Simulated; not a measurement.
# Mg on Ir(111): change of the work function

Wanted: Δφ(θ) for Mg/Ir(111), starting from the top site.

Calculated with an electronic-structure code; plane-wave DFT, PBE, built-in PAW, in the first sound run; inputs show where later runs differ.

### Step 1. The starting structure

The cell holds 4 atoms: 4 Ir. Cell: a = 2.715 Å, b = 2.715 Å, c = 24.651 Å, α = 90.0°, β = 90.0°, γ = 60.0°. Vacuum lies along c.

### Step 2. The clean slab

The bare slab comes first, as the zero from which every change is counted. The two lowest layers are held at bulk places and the upper ones relax. The dipole correction removes the false field that a one-sided slab makes across the periodic vacuum, so each face gets a flat vacuum level of its own.

Input file input.yaml:

```yaml
crystal:
  lattice:
    - [2.7152900398, 0.0, 0.0]
    - [1.3576450199, 2.3515101531, 0.0]
    - [0.0, 0.0, 24.6510751011]
  atoms:
    - { symbol: Ir, position: [0.0, 0.0, 0.3650956383] }
    - { symbol: Ir, position: [0.3333333333, 0.3333333333, 0.4550318794] }
    - { symbol: Ir, position: [0.6666666667, 0.6666666667, 0.5449681206] }
    - { symbol: Ir, position: [0.0, 0.0, 0.6349043617] }
kpoints:
  mp_grid: { grid: [13, 13, 1] }
hamiltonian:
  xc: pbe
scf:
  occupations: { method: fermi_dirac, width: 0.1 }
  convergence: { dr2_threshold: 1.0e-08 }
efield:
  axis: 3
  dipole_correction: true
  ramp_position: 0.97
  ramp_width: 0.06
relax:
  f_tol: 0.02
  max_steps: 60
  constraints: [{ sites: [0, 1] }]
output:
  write_potential: true
  write_density: true
  volumetric_format: npy
```

The run is started by

```
> dft run input.yaml --threads 4 --pin off --max-ram 12288MiB --backend cpu --events-out ev --progress --plain --runs-dir out
```

Numbers of over 12 decimals in the logs are rounded to 6 here.

What it wrote:

```text
Engine: dft, aarch64-unknown-linux-gnu
Pseudopotentials: kind: paw
Pseudopotential: Ir, paw, valence charge 17, recommended cutoff 420 eV (normal), Ir.paw
Functional definition: PBE
  parameter kappa = 0.804
  parameter beta = 0.066725
  exchange = pbe_x(kappa = kappa, mu = beta*pi^2/3)
  correlation = pbe_c(beta = beta)
Crystal: 4 atoms, lattice volume = 157.398 Å³
Basis set: ecut = 420 eV, 3101 PW (Γ), exchange–correlation on 40×40×360 points (8 copies of the dense FFT grid, shifted against one another)
Bands: 41, of which v1, the nominal top of the filled ones, is band 34 counted from 1 (33 counted from 0)
Symmetry: 6 space group operations
k-points: 21 of 169 (time reversal used)
Non-local potential: Ir, projectors of the file, l = 0: 3, l = 1: 2, l = 2: 2, l = 3: 1
PAW form: soft (Blöchl's): semilocal exchange-correlation on the pseudo side does not see the compensation charge
PAW one-centre angular grid: Ir, 590 points (default); XC on 64 Gauss nodes
Initial density: superposition of atomic densities (neutral atoms: chi_scale 0, normalization atom), corrected by the library's trained network
Initial wavefunctions: pseudopotential atomic-orbital guess
Functional: x = pbe(κ = 0.804, μ = 0.219515), c = pbe(β = 0.066725)
SCF iter   1: F=—  HF=-47739.526594 eV  |F-HF|=—  |Δ(HF+E_count)|=         —  Δρ=7.51e-3  dr2=5.66e-1  ethr=1.77e-3  p=0.000 e·Å  D=9.34e-15 V/Å  ΔV_dip=-0.00 eV  dr2_dipole=1.02e-7  V_vac-E_F(+/−)=5.19/5.19 eV  ⟨swp⟩=7.9  Hψ=3938  notcnv=0  defer=2
efield: sawtooth ramp at fractional position 0.9700 (set: `efield.ramp_position`, or a place that a band, a saddle search or an elastic batch's reference lends), width 0.0600; the density the first Hamiltonian is built on has a dipole p = 0.000 e·Å; the dipole correction subtracts the counter field D = 9.34e-15 V/Å, which shifts the + side's vacuum level by -0.00 eV against the − side's; the planar-averaged density in the ramp window peaks in size at 1.1e-5 e/Å³
preconditioner: auto → LDOS  [metal: Δε(μ)=0.042 eV  Ē_g=6.292 eV  σ=0.100 eV  W_gap=0.10  n_scr=18 (ndim 8)  ℏωp=17.8 eV  f_vac=0.579  D(μ)=4.60/eV (n_scr^D=18)  β→1.0]
SCF iter   2: F=—  HF=-47739.515325 eV  |F-HF|=—  |Δ(HF+E_count)|=   1.13e-2  Δρ=2.57e-3  dr2=8.39e-3  ethr=8.32e-4  p=0.000 e·Å  D=1.37e-5 V/Å  ΔV_dip=-0.00 eV  dr2_dipole=2.16e-7  V_vac-E_F(+/−)=5.44/5.44 eV  ⟨swp⟩=1.9  Hψ=1062  notcnv=0  defer=4
SCF iter   3: F=—  HF=-47739.513470 eV  |F-HF|=—  |Δ(HF+E_count)|=   1.85e-3  Δρ=1.49e-3  dr2=3.43e-3  ethr=1.23e-5  p=-0.000 e·Å  D=-2.65e-6 V/Å  ΔV_dip=0.00 eV  dr2_dipole=3.88e-10  V_vac-E_F(+/−)=5.51/5.51 eV  ⟨swp⟩=3.8  Hψ=2061  notcnv=0  defer=4
SCF iter   4: F=—  HF=-47739.512663 eV  |F-HF|=—  |Δ(HF+E_count)|=   8.07e-4  Δρ=1.24e-4  dr2=7.13e-5  ethr=5.04e-6  p=-0.000 e·Å  D=-1.67e-6 V/Å  ΔV_dip=0.00 eV  dr2_dipole=1.77e-15  V_vac-E_F(+/−)=5.49/5.49 eV  ⟨swp⟩=2.0  Hψ=1225  notcnv=0  defer=4
SCF iter   5: F=—  HF=-47739.512668 eV  |F-HF|=—  |Δ(HF+E_count)|=   4.75e-6  Δρ=4.36e-5  dr2=6.31e-6  ethr=1.05e-7  p=-0.000 e·Å  D=-1.12e-6 V/Å  ΔV_dip=0.00 eV  dr2_dipole=3.65e-11  V_vac-E_F(+/−)=5.50/5.50 eV  ⟨swp⟩=3.2  Hψ=1756  notcnv=0  defer=4
SCF iter   6: F=—  HF=-47739.512651 eV  |F-HF|=—  |Δ(HF+E_count)|=   1.64e-5  Δρ=1.70e-5  dr2=6.61e-7  ethr=9.29e-9  p=-0.000 e·Å  D=-6.19e-7 V/Å  ΔV_dip=0.00 eV  dr2_dipole=3.66e-11  V_vac-E_F(+/−)=5.50/5.50 eV  ⟨swp⟩=2.1  Hψ=1289  notcnv=0  defer=4
SCF iter   7: F=—  HF=-47739.512652 eV  |F-HF|=—  |Δ(HF+E_count)|=   4.14e-7  Δρ=8.10e-6  dr2=3.55e-7  ethr=9.73e-10  p=-0.000 e·Å  D=-3.32e-7 V/Å  ΔV_dip=0.00 eV  dr2_dipole=6.57e-12  V_vac-E_F(+/−)=5.50/5.50 eV  ⟨swp⟩=3.2  Hψ=1814  notcnv=0  defer=4
SCF iter   8: F=—  HF=-47739.512652 eV  |F-HF|=—  |Δ(HF+E_count)|=   5.26e-8  Δρ=2.36e-6  dr2=1.71e-8  ethr=5.22e-10  p=-0.000 e·Å  D=-1.37e-7 V/Å  ΔV_dip=0.00 eV  dr2_dipole=1.81e-13  V_vac-E_F(+/−)=5.50/5.50 eV  ⟨swp⟩=2.0  Hψ=1235  notcnv=0  defer=4
SCF iter   9: F=-47739.512652 eV  HF=-47739.512652 eV  |F-HF|=6.59e-9  |Δ(HF+E_count)|=   5.80e-8  Δρ=4.69e-7  dr2=3.18e-10  ethr=1.47e-11  p=-0.000 e·Å  D=-2.96e-8 V/Å  ΔV_dip=0.00 eV  dr2_dipole=9.20e-14  V_vac-E_F(+/−)=5.50/5.50 eV  ⟨swp⟩=11.0  Hψ=6484  notcnv=0
SCF 1 converged in 9 iterations: F = -47739.512652 eV  dr2 = 3.18e-10
  greatest PAW one-centre occupation: 1.000 electrons in one spin orbital (limit 2), on the Ir atom at site 2 (counted from 0), in its partial waves of l = 0
relax step   1: F+E_penalty+E_count = -47739.51265183 eV  Δ(F+E_penalty+E_count) = +0.000e0 eV  max|allowed force component| = 1.219e-1 eV/Å  Δτ_max = 0.0000 Å  (9 SCF iters, accepted)
Initial density: handed on by an earlier stage of this run
Initial wavefunctions: those handed on with the density
iter 1 solved again at ethr=1.31e-4 eV; its pass at ethr=3.10e-3 eV (dr2=8.94e-2 eV) is discarded
SCF iter   1: F=—  HF=-47739.513432 eV  |F-HF|=—  |Δ(HF+E_count)|=         —  Δρ=2.33e-3  dr2=8.23e-2  ethr=1.31e-4  p=-0.000 e·Å  D=-2.95e-7 V/Å  ΔV_dip=0.00 eV  dr2_dipole=3.34e-2  V_vac-E_F(+/−)=5.49/5.49 eV  ⟨swp⟩=1.8  Hψ=2480  notcnv=0  defer=4
efield: sawtooth ramp at fractional position 0.9700 (set: `efield.ramp_position`, or a place that a band, a saddle search or an elastic batch's reference lends), width 0.0600; the density the first Hamiltonian is built on has a dipole p = -0.000 e·Å; the dipole correction subtracts the counter field D = -2.95e-7 V/Å, which shifts the + side's vacuum level by +0.00 eV against the − side's; the planar-averaged density in the ramp window peaks in size at 2.7e-6 e/Å³
preconditioner: auto → LDOS  [metal: Δε(μ)=0.064 eV  Ē_g=6.335 eV  σ=0.100 eV  W_gap=0.16  n_scr=18 (ndim 8)  ℏωp=17.8 eV  f_vac=0.582  D(μ)=4.81/eV (n_scr^D=18)  β→1.0]
SCF iter   2: F=—  HF=-47739.512638 eV  |F-HF|=—  |Δ(HF+E_count)|=   7.94e-4  Δρ=8.56e-4  dr2=2.51e-3  ethr=1.21e-4  p=0.001 e·Å  D=1.72e-3 V/Å  ΔV_dip=-0.04 eV  dr2_dipole=1.53e-4  V_vac-E_F(+/−)=5.46/5.51 eV  ⟨swp⟩=1.9  Hψ=1005  notcnv=0  defer=4
SCF iter   3: F=—  HF=-47739.511946 eV  |F-HF|=—  |Δ(HF+E_count)|=   6.91e-4  Δρ=4.97e-4  dr2=1.69e-3  ethr=3.69e-6  p=0.000 e·Å  D=4.83e-4 V/Å  ΔV_dip=-0.01 eV  dr2_dipole=1.76e-5  V_vac-E_F(+/−)=5.49/5.50 eV  ⟨swp⟩=3.1  Hψ=1904  notcnv=0  defer=4
SCF iter   4: F=—  HF=-47739.511632 eV  |F-HF|=—  |Δ(HF+E_count)|=   3.15e-4  Δρ=7.92e-5  dr2=3.46e-5  ethr=2.49e-6  p=0.001 e·Å  D=8.30e-4 V/Å  ΔV_dip=-0.02 eV  dr2_dipole=6.05e-7  V_vac-E_F(+/−)=5.48/5.50 eV  ⟨swp⟩=2.0  Hψ=1244  notcnv=0  defer=4
SCF iter   5: F=—  HF=-47739.511641 eV  |F-HF|=—  |Δ(HF+E_count)|=   9.68e-6  Δρ=4.03e-5  dr2=6.57e-6  ethr=5.09e-8  p=0.001 e·Å  D=7.62e-4 V/Å  ΔV_dip=-0.02 eV  dr2_dipole=1.28e-7  V_vac-E_F(+/−)=5.48/5.50 eV  ⟨swp⟩=2.8  Hψ=1555  notcnv=0  defer=4
SCF iter   6: F=—  HF=-47739.511629 eV  |F-HF|=—  |Δ(HF+E_count)|=   1.23e-5  Δρ=1.01e-5  dr2=3.28e-7  ethr=9.66e-9  p=0.001 e·Å  D=7.06e-4 V/Å  ΔV_dip=-0.02 eV  dr2_dipole=9.81e-9  V_vac-E_F(+/−)=5.49/5.50 eV  ⟨swp⟩=2.1  Hψ=1286  notcnv=0  defer=4
SCF iter   7: F=—  HF=-47739.511629 eV  |F-HF|=—  |Δ(HF+E_count)|=   2.33e-7  Δρ=3.75e-6  dr2=2.55e-8  ethr=4.83e-10  p=0.001 e·Å  D=6.88e-4 V/Å  ΔV_dip=-0.02 eV  dr2_dipole=4.52e-11  V_vac-E_F(+/−)=5.49/5.50 eV  ⟨swp⟩=2.9  Hψ=1531  notcnv=0  defer=4
SCF iter   8: F=-47739.511629 eV  HF=-47739.511629 eV  |F-HF|=3.09e-9  |Δ(HF+E_count)|=   8.26e-8  Δρ=9.43e-7  dr2=5.51e-9  ethr=1.47e-11  p=0.001 e·Å  D=6.76e-4 V/Å  ΔV_dip=-0.02 eV  dr2_dipole=4.14e-10  V_vac-E_F(+/−)=5.49/5.50 eV  ⟨swp⟩=10.9  Hψ=6505  notcnv=0
SCF 2 converged in 8 iterations: F = -47739.511629 eV  dr2 = 5.51e-9
relax step   2: F+E_penalty+E_count = -47739.51162918 eV  Δ(F+E_penalty+E_count) = +1.023e-3 eV  max|allowed force component| = 1.867e-1 eV/Å  Δτ_max = 0.0364 Å  (8 SCF iters, rejected (line search))
SCF iter   1: F=—  HF=-47739.514131 eV  |F-HF|=—  |Δ(HF+E_count)|=         —  Δρ=1.44e-3  dr2=3.02e-2  ethr=4.57e-4  p=0.001 e·Å  D=6.76e-4 V/Å  ΔV_dip=-0.02 eV  dr2_dipole=1.21e-2  V_vac-E_F(+/−)=5.49/5.51 eV  ⟨swp⟩=2.8  Hψ=1456  notcnv=0  defer=4
efield: sawtooth ramp at fractional position 0.9700 (set: `efield.ramp_position`, or a place that a band, a saddle search or an elastic batch's reference lends), width 0.0600; the density the first Hamiltonian is built on has a dipole p = 0.001 e·Å; the dipole correction subtracts the counter field D = 6.76e-4 V/Å, which shifts the + side's vacuum level by -0.02 eV against the − side's; the planar-averaged density in the ramp window peaks in size at 2.3e-6 e/Å³
preconditioner: auto → LDOS  [metal: Δε(μ)=0.061 eV  Ē_g=6.309 eV  σ=0.100 eV  W_gap=0.15  n_scr=18 (ndim 8)  ℏωp=17.8 eV  f_vac=0.581  D(μ)=4.80/eV (n_scr^D=18)  β→1.0]
SCF iter   2: F=—  HF=-47739.513781 eV  |F-HF|=—  |Δ(HF+E_count)|=   3.49e-4  Δρ=5.16e-4  dr2=8.42e-4  ethr=4.44e-5  p=-0.000 e·Å  D=-1.42e-4 V/Å  ΔV_dip=0.00 eV  dr2_dipole=2.34e-5  V_vac-E_F(+/−)=5.50/5.50 eV  ⟨swp⟩=2.0  Hψ=1161  notcnv=0  defer=4
SCF iter   3: F=—  HF=-47739.513550 eV  |F-HF|=—  |Δ(HF+E_count)|=   2.31e-4  Δρ=3.27e-4  dr2=7.04e-4  ethr=1.24e-6  p=0.000 e·Å  D=4.46e-4 V/Å  ΔV_dip=-0.01 eV  dr2_dipole=7.87e-6  V_vac-E_F(+/−)=5.49/5.50 eV  ⟨swp⟩=3.0  Hψ=1916  notcnv=0  defer=4
SCF iter   4: F=—  HF=-47739.513424 eV  |F-HF|=—  |Δ(HF+E_count)|=   1.26e-4  Δρ=4.95e-5  dr2=1.22e-5  ethr=1.04e-6  p=0.000 e·Å  D=2.20e-4 V/Å  ΔV_dip=-0.01 eV  dr2_dipole=2.18e-8  V_vac-E_F(+/−)=5.50/5.50 eV  ⟨swp⟩=2.0  Hψ=1254  notcnv=0  defer=4
SCF iter   5: F=—  HF=-47739.513410 eV  |F-HF|=—  |Δ(HF+E_count)|=   1.42e-5  Δρ=2.37e-5  dr2=2.40e-6  ethr=1.79e-8  p=0.000 e·Å  D=2.48e-4 V/Å  ΔV_dip=-0.01 eV  dr2_dipole=4.33e-8  V_vac-E_F(+/−)=5.50/5.50 eV  ⟨swp⟩=3.0  Hψ=1607  notcnv=0  defer=4
SCF iter   6: F=—  HF=-47739.513410 eV  |F-HF|=—  |Δ(HF+E_count)|=   4.10e-7  Δρ=6.18e-6  dr2=1.65e-7  ethr=3.53e-9  p=0.000 e·Å  D=2.70e-4 V/Å  ΔV_dip=-0.01 eV  dr2_dipole=6.32e-12  V_vac-E_F(+/−)=5.50/5.50 eV  ⟨swp⟩=2.0  Hψ=1237  notcnv=0  defer=4
SCF iter   7: F=-47739.513410 eV  HF=-47739.513410 eV  |F-HF|=3.38e-8  |Δ(HF+E_count)|=   1.10e-7  Δρ=2.28e-6  dr2=8.01e-9  ethr=1.47e-11  p=0.000 e·Å  D=2.76e-4 V/Å  ΔV_dip=-0.01 eV  dr2_dipole=2.63e-11  V_vac-E_F(+/−)=5.50/5.50 eV  ⟨swp⟩=9.6  Hψ=7465  notcnv=0
SCF 3 converged in 7 iterations: F = -47739.513410 eV  dr2 = 8.01e-9
relax step   3: F+E_penalty+E_count = -47739.51341019 eV  Δ(F+E_penalty+E_count) = -7.584e-4 eV  max|allowed force component| = 2.249e-3 eV/Å  Δτ_max = 0.0142 Å  (7 SCF iters, accepted)
NSCF: frozen V_eff on 21 k-points
the band table was solved once a step of the walk had ended and its energy, with any forces and stress, was formed, with the checks that follow a solve (4188 applications of the Hamiltonian). They found nothing against the state; the energy, forces and stress were not computed again (output.eigenvalues in the input reference)
WARN: The input density's exchange-correlation potential varies sharply where the density is thin. Do not read a vacuum level from v_tot or v_xc, or from such a field of the output density. On a cell that repeats whose density bears no net charge and no dipole along the vacuum's axis use v_es (v_loc + v_h of the components); under efield.dipole_correction with no amplitude use v_es + v_field, which holds any external [...]
SCF converged after 7 iterations
Free energy (F): -47739.513410 eV
Harris-Foulkes:  -47739.513410 eV  (|F-HF|=3.38e-8)
Internal energy: -47739.356652 eV  (E = F + TS)
E sigma→0 (E₀):  -47739.435031 eV
Entropy (-TS):   -0.156758 eV (-39.190 meV/atom)
Fermi energy:    5.732426 eV
Dipole field:    D = 0.000269 V/Å  (p = 0.000234 e·Å, saw-weighted, corrected)
Work function:   Φ+ = 5.4952 eV   Φ− = 5.5018 eV
Levels:          The Fermi level and band energies are counted from a zero that moves with the ramp; work functions are not
--- Per-component energies (eV) ---
  E_band       = -1671.883493
  E_kinetic    = 2486.273296
  E_local      = -117396.036937  (includes V_loc(G=0)·N_el)
  E_nonlocal   = 291.673153
  E_hartree    = 57534.790507
  E_xc         = -1068.594072
  E_vxc        = -1195.853088  (∫ρ·V_xc dr)
  E_paw        = -36893.580824  (= ΣΔE_a)
  E_vpaw       = -927.511901  (= ΣTr[D̂ρ^β])
  E_aug_tail   = 0.000219  (compensation charges beyond the density's cutoff)
  E_efield     = 0.000000  (sawtooth field / dipole correction)
  E_vefield    = 0.000076  (∫n·V_field dr)
  E_ewald      = 47306.118006
  E_smearing   = -0.156758  (= −TS)
  E_closure    = 0.000000  (closes the sum)
  Σ components = -47739.513410   (vs F -47739.513410, Δ=0.00e0)
--- Forces (eV/Å), atoms counted from 1 ---
  atom   1  Ir     0.00000000    -0.00000000     0.11581575
  atom   2  Ir     0.00000000    -0.00000000    -0.11803108
  atom   3  Ir     0.00000000     0.00000000    -0.00003717
  atom   4  Ir     0.00000000     0.00000000     0.00224876
  max |Σ_I F_I| component: 3.74e-6 eV/Å
--- Band table (eV; the first three rows and the last of 21) ---
  k-point 0: bands = [... 30 lower, 2.8529, 4.5433, 4.5433, 4.9120, 4.9120, 5.0242, 5.8655, 5.8655, ... 3 higher]
  k-point 1: bands = [... 30 lower, 3.0271, 4.3391, 4.3957, 4.4611, 4.9328, 4.9567, 5.2780, 5.8642, ... 3 higher]
  k-point 2: bands = [... 30 lower, 3.5191, 3.7535, 3.9292, 4.2812, 4.4987, 4.9713, 5.7164, 5.8571, ... 3 higher]
  k-point 20: bands = [... 30 lower, 4.4282, 4.4427, 5.4788, 6.0284, 6.1730, 6.4038, 10.6295, 11.7489, ... 3 higher]
--- Relaxed structure (3 steps of the walk, 2 accepted, 0 SCFs on fresh bases) ---
  F+E_penalty+E_count = -47739.51341019 eV   max|allowed force component| = 2.249e-3 eV/Å
  atoms:
    - { symbol: Ir, position: [0.0, 0.0, 0.365096] }
    - { symbol: Ir, position: [0.333333, 0.333333, 0.4550318794] }
    - { symbol: Ir, position: [0.666667, 0.666667, 0.544868] }
    - { symbol: Ir, position: [-6.727098735211761e-19, 0, 0.634326] }
```

Run time: 10 s. Hardware: 4 threads of Arm Neoverse V1, shared host; peak memory 0.47 GiB.

Step by step:

```
step  energy less that of the first step (eV)  largest force component (eV/Å)
   1                                   0.0000                          0.1219
   2                                   0.0010                          0.1867
   3                                  -0.0008                          0.0022
```

Relaxation step 2 was tried and not accepted.

The run keeps the 6 symmetry operations that it works with, so distortions that break them were not tested.

The atoms that moved most (Å):

```
atom     dx     dy      dz  length
 Ir4  0.000  0.000  -0.014   0.014
```

Final coordinates:

```xyz
4
Lattice="2.7153 0.0000 0.0000 1.3576 2.3515 0.0000 0.0000 0.0000 24.6511" Properties=species:S:1:pos:R:3
Ir    0.0000    0.0000    9.0000
Ir    1.3576    0.7838   11.2170
Ir    2.7153    1.5677   13.4316
Ir    0.0000    0.0000   15.6368
```

This step gave:

| Property | Result |
| --- | --- |
| energy at zero smearing | -47739.4350 eV |
| work function, upper face | 5.495 eV |
| dipole along the normal | 2.34e-4 e·Å |

Running mean over 2.217 Å of the planar mean; the ramp of the sawtooth is left out. Electron's electrostatic potential energy less the Fermi level against z:

z (Å), electron's electrostatic potential energy less the Fermi level (eV) and a bar from the least value:
```
      3.5        5.5 ##############################
      4.0        5.5 ##############################
      4.5        5.5 ##############################
      5.0        5.5 ##############################
      5.5        5.5 ##############################
      6.0        5.4 ##############################
      6.5        5.2 ##############################
      7.0        4.3 ############################
      7.5        0.8 #######################
      8.0       -5.5 #############
      8.5      -10.8 ####
      9.0      -12.7 #
      9.5      -13.1 #
     10.0      -13.3 #
     10.5      -13.4 
     11.0      -13.5 
     11.5      -13.6 
     12.0      -13.6 
     12.5      -13.6 
     13.0      -13.6 
     13.5      -13.6 
     14.0      -13.6 
     14.5      -13.5 
     15.0      -13.3 #
     15.5      -12.9 #
     16.0      -11.7 ###
     16.5       -7.2 ##########
     17.0       -0.8 ####################
     17.5        3.7 ###########################
     18.0        5.0 #############################
     18.5        5.4 ##############################
     19.0        5.5 ##############################
     19.5        5.5 ##############################
     20.0        5.5 ##############################
     20.5        5.5 ##############################
     21.0        5.5 ##############################
     21.5        5.5 ##############################
```

The relaxation took 3 steps and lowered the energy by 7.6e-4 eV; the largest force on the free atoms ends at 0.0022 eV/Å.

The work function of the upper face is 5.50 eV.

[end of part 1 of 5]

[Logs are printed without paths, hosts, clocks, repeated set-up lines and the standing remarks that a program may print on its own settings, such as how far it seeks lower states.]

[Hosts, paths, dates, database ids (printed as entryN), source tags and the programs' standing remarks are cut or masked in the printed files.]

[Maps of the electrostatic potential energy from the program leave out the sawtooth potential of an applied field or a dipole correction, so their vacuum need not be flat; planar profiles and work functions include it.]
